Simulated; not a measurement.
# A defect in a wire: armchair graphene nanoribbon (N = 6, H edges), Mn in place of one edge or surface C, part 2 of 4

Aim: how much does this defect scatter, and at which energies?

DFT PBE, plane waves, PAW; relaxation of a wire's period (the session's first sound run).

So far. Step 2 (Relaxing the period): The cell's length comes to 4.312 Å with spin left out.

## Step 3: The perfect wire

This step: DFT PBE, plane waves, PAW; channels and complex bands of a perfect wire.

At the relaxed period the Bloch states of the perfect wire are found at each energy: those that move forward count the open channels, and those that decay describe how a disturbance dies away inside the wire itself. An energy step of 0.035 eV is under the 0.039 eV that the program asks for its thermal average at 300 K.

Input file input.yaml:

```yaml
crystal:
  lattice:
    - [15.002, 0.0, 0.0]
    - [0.0, 7.0, 0.0]
    - [0.0, 0.0, 4.3118171756]
  atoms:
    - { symbol: C, position: [0.296865116, 0.5, 0.007077224] }
    - { symbol: C, position: [0.458616958, 0.5, 0.000435019] }
    - { symbol: C, position: [0.623195498, 0.5, 0.998311204] }
    - { symbol: C, position: [0.296865116, 0.5, 0.326256109] }
    - { symbol: C, position: [0.458616958, 0.5, 0.332898314] }
    - { symbol: C, position: [0.623195498, 0.5, 0.33502213] }
    - { symbol: H, position: [0.767085672, 0.5, 0.38817803] }
    - { symbol: H, position: [0.232914328, 0.5, 0.445155303] }
    - { symbol: C, position: [0.376804502, 0.5, 0.498311204] }
    - { symbol: C, position: [0.541383042, 0.5, 0.500435019] }
    - { symbol: C, position: [0.703134884, 0.5, 0.507077224] }
    - { symbol: C, position: [0.376804502, 0.5, 0.83502213] }
    - { symbol: C, position: [0.541383042, 0.5, 0.832898314] }
    - { symbol: C, position: [0.703134884, 0.5, 0.826256109] }
    - { symbol: H, position: [0.232914328, 0.5, 0.88817803] }
    - { symbol: H, position: [0.767085672, 0.5, 0.945155303] }
kpoints:
  mp_grid: { grid: [1, 1, 19] }
scf:
  occupations: { method: fermi_dirac, width: 0.05 }
hamiltonian:
  xc: pbe
output:
  transmission:
    e_range: [-1.26, 1.26]
    de: 0.035
    kmesh: [1, 1]
    reduced_basis: true
    leads: [[0, 0]]
basis:
  ecutwfc: "350 eV"
```

Run with:

```
$ dft run input.yaml --threads 4 --pin off --max-ram 16384MiB --backend cpu --events-out ev --progress --plain --runs-dir out
```

Numbers of over 12 decimals in the logs are rounded to 6 here.

The log of the run:

```text
Warning: basis.ecutwfc = 350 eV is below the records' recommended 420 eV, and the density's cutoff is lower with it unless basis.ecutrho_ratio is high enough to keep the records' density cutoff: compare with a run at a higher cutoff
[...]
Crystal: 16 atoms, lattice volume = 452.801 Å³
Basis set: ecut = 350 eV, 6745 PW (Γ)
Bands: 42, of which v1, the nominal top of the filled ones, is band 26 counted from 1 (25 counted from 0)
Symmetry: 8 space group operations
[...]
k-points: 10 of 19
[...]
SCF iter   1: F=—  HF=-3074.216699 eV  |F-HF|=—  |Δ(HF+E_count)|=         —  Δρ=2.85e-3  dr2=1.03e-1  ethr=1.77e-3  ⟨swp⟩=9.7  Hψ=2523  notcnv=0  defer=51
[...]
SCF iter   7: F=-3074.200172 eV  HF=-3074.200172 eV  |F-HF|=4.19e-8  |Δ(HF+E_count)|=   6.94e-7  Δρ=3.90e-6  dr2=4.03e-8  ethr=1.92e-10  ⟨swp⟩=18.5  Hψ=2780  notcnv=0
SCF 1 converged in 7 iterations: F = -3074.200172 eV  dr2 = 4.03e-8
[...]
transmission: 8 of 8 steps passed
Second SCF, for the conductance: iteration 1, dr2 6.153e-8 eV
Second SCF, for the conductance: iteration 2, dr2 1.789e-8 eV
Second SCF, for the conductance: iteration 3, dr2 3.442e-9 eV
transmission: 8 of 8 steps passed
SCF converged after 7 iterations
Free energy (F): -3074.200172 eV
[...]
Internal energy: -3074.200170 eV  (E = F + TS)
E sigma→0 (E₀):  -3074.200171 eV
Entropy (-TS):   -0.000002 eV (-0.000 meV/atom)
Fermi energy:    -1.152799 eV
[...]
--- Band table (eV; the first three rows and the last of 10) ---
  k-point 0: bands = [... 22 lower, -4.5078, -3.0468, -2.7480, -1.7089, -0.5966, 0.4210, 0.5660, 1.5544, ... 12 higher]
  k-point 1: bands = [... 22 lower, -4.5435, -3.1549, -2.7581, -1.8990, -0.4083, 0.5471, 0.5570, 1.5758, ... 12 higher]
  k-point 2: bands = [... 22 lower, -4.6462, -3.4386, -2.7915, -2.2884, -0.0201, 0.5337, 0.8866, 1.6400, ... 12 higher]
  k-point 9: bands = [... 22 lower, -5.5311, -5.2154, -3.9654, -3.7686, 1.0297, 1.2587, 3.0878, 3.2722, ... 12 higher]
--- Transmission ---
  basis      : 769 plane waves across, 8 finite elements along
  points     : 1, standing for a mesh of 1 x 1
  filling    : by a second SCF (3 iterations) under fermi_dirac of width 0.025852 eV on a mesh of 1 x 1 x 47, whose Fermi level is -1.152973 eV
  energies   : 73 from -1.260000 to 1.260000 eV about the Fermi level, 0.035000 eV apart; the leads are filled to 0.000000 eV, and channels, transmission and decay are at 0.000000 eV
  crystal 0  : C12H4, at the sites [0, 0], period 4.3118 Å: whole cells are its period
    offset         : up to 0.0000 Å between an atom of the period and one for which it stands
    filled         : 9.1 meV over the level at which it is neutral
    channels       : 0.000000e0 a spin
    conductance    : 6.9145e4 S/m² at 300 K; may be off by some 0.0 % by where its bands' edges are placed, 5.8 % from the distance to neutral
    slowest decay  : 0.0857 /Å at (0.0000, 0.0000)
```

Wall time 19 min (4 threads of Arm Neoverse V1, shared host); peak memory 5.3 GiB.

The column dr2 measures how far the density is from self-consistency, as an energy; F and HF (Harris–Foulkes) agree once it is small.

This step gave:

```
channels at the energy nearest the Fermi level, one spin        : 0
conductance of the lead as this run defines it                  : 9.37e-10 G₀
slowest decay in the lead at the energy nearest the Fermi level : 0.0857 Å⁻¹
band gap                                                        : 1.112 eV
```

The open channels of the lead, one spin by energy, zero at the Fermi level:

energy (eV), open channels of the lead, one spin and a bar:
```
    -1.26       1.00 ##############################
    -1.19       1.00 ##############################
    -1.08       1.00 ##############################
    -1.01       1.00 ##############################
    -0.91       1.00 ##############################
    -0.84       1.00 ##############################
    -0.73       1.00 ##############################
    -0.67       1.00 ##############################
    -0.56       0.00 
    -0.49       0.00 
    -0.39       0.00 
    -0.32       0.00 
    -0.21       0.00 
    -0.14       0.00 
    -0.04       0.00 
     0.00       0.00 
     0.04       0.00 
     0.14       0.00 
     0.21       0.00 
     0.32       0.00 
     0.39       0.00 
     0.49       0.00 
     0.56       1.00 ##############################
     0.67       1.00 ##############################
     0.73       1.00 ##############################
     0.84       1.00 ##############################
     0.91       1.00 ##############################
     1.01       1.00 ##############################
     1.08       1.00 ##############################
     1.19       1.00 ##############################
     1.26       1.00 ##############################
```

The slowest values at each energy, most degenerate partners merged, listed up to 1.5 1/Å. Im kz of the slowest decaying states against energy, zero at the Fermi level:

```
energy (eV)  decay 1 (Å⁻¹)  decay 2 (Å⁻¹)  decay 3 (Å⁻¹)  decay 4 (Å⁻¹)
      -1.26          0.164          0.465          0.475          0.477
      -1.16          0.173          0.470          0.481          0.489
      -1.05          0.180          0.474          0.487          0.498
      -0.94          0.186          0.478          0.493          0.504
      -0.84          0.192          0.482          0.498          0.508
      -0.77          0.194          0.485          0.502          0.510
      -0.67          0.198          0.488          0.506          0.512
      -0.56         0.0125          0.201          0.492          0.510
      -0.46         0.0514          0.203          0.495          0.510
      -0.35         0.0678          0.204          0.497          0.508
      -0.24         0.0777          0.204          0.500          0.504
      -0.14         0.0833          0.204          0.500          0.502
      -0.04         0.0856          0.203          0.494          0.504
       0.00         0.0857          0.202          0.492          0.505
       0.04         0.0855          0.202          0.490          0.506
       0.14         0.0826          0.199          0.482          0.508
       0.24         0.0763          0.196          0.474          0.509
       0.35         0.0656          0.193          0.464          0.510
       0.46         0.0475          0.188          0.454          0.512
       0.56          0.182          0.442          0.512          0.535
       0.67          0.176          0.429          0.513          0.536
       0.77          0.168          0.414          0.514          0.536
       0.84          0.163          0.403          0.514          0.536
       0.94          0.153          0.385          0.514          0.536
       1.05          0.142          0.364          0.514          0.535
       1.16          0.128          0.340          0.514          0.534
       1.26          0.112          0.311          0.513          0.533
```

By hand: a barrier of this wire, of length L, would pass T ∝ exp(−2κL) at this energy; with κ = 0.0857 Å⁻¹ one decade takes ln 10 / (2κ) = 13.4 Å.

At the computed energy nearest the Fermi level there are 0 channels a spin, and the thermal average gives 9.4e-10 G₀; the gap is 1.11 eV.

(Continued in part 3 of 4.)

[Logs are printed without paths, hosts, clocks, repeated set-up lines and the standing remarks that a program may print on its own settings, such as how far it seeks lower states.]

[Hosts, paths, dates, database ids (printed as entryN), source tags and the programs' standing remarks are cut or masked in the printed files.]
